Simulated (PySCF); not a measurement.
Gas-phase reaction: 2 InCl3 + N2O → In2O + N2 + 3 Cl2

Method: PySCF energies plus ideal-gas RRHO corrections (1 bar). † marks an energy on the PBE0/def2-TZVP geometry and frequencies. MP2 freezes the core. All species are closed-shell singlets. In: scalar-relativistic def2 core potential, no spin-orbit coupling. MP2 isn't extrapolated to the basis-set limit.

ωB97M-V/def2-TZVP† gives ΔH°(298 K) = 640 kJ.

Question: What do MP2/def2-TZVPP†, LDA/def2-TZVP†, BLYP/def2-TZVP† give?

Answer: MP2/def2-TZVPP†: 673 kJ; LDA/def2-TZVP†: 692 kJ; BLYP/def2-TZVP†: 538 kJ. For scale, ΔH°(298 K) is 640 kJ at this level, 676 kJ at ωB97X-V/def2-TZVP†, and runs from 538 to 791 kJ over the 18 levels computed.
